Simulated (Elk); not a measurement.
Elk is run on NaAg3 (Pm-3m, 4 atoms in the cell), and the run fails. The aim is a self-consistent single point with DFT, PBEsol, all-electron FP-LAPW, Elk's shipped species files, APW+lo basis with extra local orbitals.

Input:

```
tasks
  0
xctype
  22

tforce
  .true.

rgkmax
  8.0

gmaxvr
  18.0

lmaxapw
  10

lmaxo
  8

nxlo
  2

lorbcnd
  .true.

lradstp
  2

nrmtscf
  2.0

lmaxi
  4

stype
  1

swidth
  0.00367493

maxscl
  100

scale
  8.020356721

avec
    1.0000000000    0.0000000000    0.0000000000
    0.0000000000    1.0000000000    0.0000000000
    0.0000000000    0.0000000000    1.0000000000

atoms
  2
  'Na.in'
  1
  0.0000000000  0.0000000000  0.0000000000    0.0 0.0 0.0
  'Ag.in'
  3
  0.0000000000  0.5000000000  0.5000000000    0.0 0.0 0.0
  0.5000000000  0.0000000000  0.5000000000    0.0 0.0 0.0
  0.5000000000  0.5000000000  0.0000000000    0.0 0.0 0.0

ngridk
  5 5 5
```

Output, abridged:

```
│ Elk code version 10.2.4 started │

Error(readinput): error reading tasks
(blank line required after tasks block)
```

### Question
From the messages shown, name the fault and mend the input.

### Answer
The fault is no blank line behind the list of tasks. The list is read up to a blank line. To fix it, add the blank line. The program stopped before any SCF iteration.

The sound input it was made from differs as follows (other fixes are possible):
```diff
+
```

With that input, the run converged in 17 iterations: total energy -438278.9696 eV; Fermi level (on the code's own zero) 4.78 eV (DFT, PBEsol, all-electron FP-LAPW, Elk's shipped species files, APW+lo basis with extra local orbitals).

On the sound input: the starting cell comes from a database of computed structures (which also holds hypothetical and non-ambient phases and stackings), without a prior relaxation at this level. Values depend on the basis (sphere radii, cutoffs, local orbitals), which need not be converged.
